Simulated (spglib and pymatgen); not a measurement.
Cs2CuF6 in Fm-3m

```cif
data_Cs8Cu4F24
_chemical_formula_sum 'Cs8 Cu4 F24'
_space_group_name_H-M_alt 'Fm-3m'
_space_group_IT_number 225
_space_group_name_Hall '-F 4 2 3'
_cell_length_a 8.83985
_cell_length_b 8.83985
_cell_length_c 8.83985
_cell_angle_alpha 90.000
_cell_angle_beta 90.000
_cell_angle_gamma 90.000
loop_
_atom_site_label
_atom_site_type_symbol
_atom_site_symmetry_multiplicity
_atom_site_Wyckoff_symbol
_atom_site_fract_x
_atom_site_fract_y
_atom_site_fract_z
_atom_site_occupancy
Cs1 Cs 8 c 0.25000 0.25000 0.25000 1
Cu1 Cu 4 a 0.00000 0.00000 0.00000 1
F1 F 24 e 0.00000 0.00000 0.20720 1
```

### Question
Do the factor-group analysis of the Γ-point phonons.

### Answer
Point group m-3m, 9 atoms in the primitive cell, 27 modes. Γ = A1g + Eg + T1g + 2T2g + 4T1u + T2u. Acoustic: T1u. IR active: 3T1u. Raman active: A1g + Eg + 2T2g. Silent: T1g + T2u. (Labels as in phonopy's character tables, standard setting.)

Coordinates from mp-28692 of the Materials Project (computed, not measured). By spglib and pymatgen, symprec 0.01 Å.
